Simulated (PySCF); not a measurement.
Gas-phase reaction: 4 GeH₃F → 3 GeH₃ + GeF₄ + 3 H

Energies from PySCF, thermal terms from the rigid-rotor harmonic-oscillator model, ideal gas at 1 bar. † marks an energy on the PBE0/def2-TZVP geometry and frequencies; other levels use their own. MP2 and CCSD(T) freeze the core. 6-31G* has spherical d functions here. Open shells (unrestricted): GeH₃ (multiplicity 2), H (multiplicity 2); the rest are closed-shell singlets. B3LYP is the form with VWN-RPA correlation. Ge: all electrons, no relativistic terms. GeH₃: computed as isolated molecules; such fragments, hydroxides, amides, oligomers or adducts are transient or little studied in the gas. MP2 isn't extrapolated to the basis-set limit; its ΔH°(298 K) is 946.2 kJ in def2-SVP and 996.5 kJ in def2-TZVPP. CCSD(T) isn't extrapolated to the basis-set limit; its ΔH°(298 K) is 982.4 kJ in def2-SVP and 1025.4 kJ in def2-TZVPP. The harmonic model lacks anharmonicity and excited electronic states, which grow with temperature; levels with a mode under 35 cm⁻¹ are left out.

ΔH° and ΔS° at 298 K: B3LYP/6-31G* 1002 kJ, 330 J/K; CCSD(T)/def2-SVP† 982 kJ, 328 J/K; MP2/def2-TZVPP† 996 kJ, 328 J/K; PBE/def2-TZVP† 995 kJ, 328 J/K; PBE0/def2-QZVP† 997 kJ, 328 J/K; r2SCAN/def2-TZVP† 994 kJ, 328 J/K.

Q: With the heat capacities included, give log10 K (1 bar) at 600, 1200, 1400, 1800, 2500 K from B3LYP/6-31G*, CCSD(T)/def2-SVP†, MP2/def2-TZVPP†, PBE/def2-TZVP†, PBE0/def2-QZVP†, r2SCAN/def2-TZVP†.

A: 
```json
[
 {"T (K)": "600", "B3LYP/6-31G*": "-69.5", "CCSD(T)/def2-SVP†": "-67.9", "MP2/def2-TZVPP†": "-69.1", "PBE/def2-TZVP†": "-68.9", "PBE0/def2-QZVP†": "-69.1", "r2SCAN/def2-TZVP†": "-68.9"},
 {"T (K)": "1200", "B3LYP/6-31G*": "-25.1", "CCSD(T)/def2-SVP†": "-24.3", "MP2/def2-TZVPP†": "-24.9", "PBE/def2-TZVP†": "-24.9", "PBE0/def2-QZVP†": "-25.0", "r2SCAN/def2-TZVP†": "-24.9"},
 {"T (K)": "1400", "B3LYP/6-31G*": "-18.7", "CCSD(T)/def2-SVP†": "-18.1", "MP2/def2-TZVPP†": "-18.6", "PBE/def2-TZVP†": "-18.5", "PBE0/def2-QZVP†": "-18.6", "r2SCAN/def2-TZVP†": "-18.5"},
 {"T (K)": "1800", "B3LYP/6-31G*": "-10.2", "CCSD(T)/def2-SVP†": "-9.8", "MP2/def2-TZVPP†": "-10.2", "PBE/def2-TZVP†": "-10.1", "PBE0/def2-QZVP†": "-10.2", "r2SCAN/def2-TZVP†": "-10.1"},
 {"T (K)": "2500", "B3LYP/6-31G*": "-1.9", "CCSD(T)/def2-SVP†": "-1.6", "MP2/def2-TZVPP†": "-1.9", "PBE/def2-TZVP†": "-1.9", "PBE0/def2-QZVP†": "-1.9", "r2SCAN/def2-TZVP†": "-1.9"}
]
```
